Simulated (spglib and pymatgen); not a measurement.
Space group Pmc2₁ (No. 26); a = 3.420 Å, b = 6.447 Å, c = 6.112 Å, α = β = γ = 90.00°

```
atom  site  symmetry       x       y       z
----  ----  --------  ------  ------  ------
Ti      2a       m..  0.0000  0.4352  0.0045
Mo      2b       m..  0.5000  0.0608  0.9921
As      2b       m..  0.5000  0.3196  0.3039
As      2a       m..  0.0000  0.1748  0.6994
```

### Question
Expand the sites to the full conventional cell.

### Answer
8 atoms, in fractional coordinates:

```tsv
atom	x	y	z
Ti	0.0000	0.4352	0.0045
Ti	0.0000	0.5648	0.5045
Mo	0.5000	0.0608	0.9921
Mo	0.5000	0.9392	0.4921
As	0.5000	0.3196	0.3039
As	0.5000	0.6804	0.8039
As	0.0000	0.1748	0.6994
As	0.0000	0.8252	0.1994
```

The structure is the DFT-relaxed one (GGA, GGA+U or r2SCAN) of Materials Project entry mp-1216734. (spglib and pymatgen; tolerance 0.01 Å.)
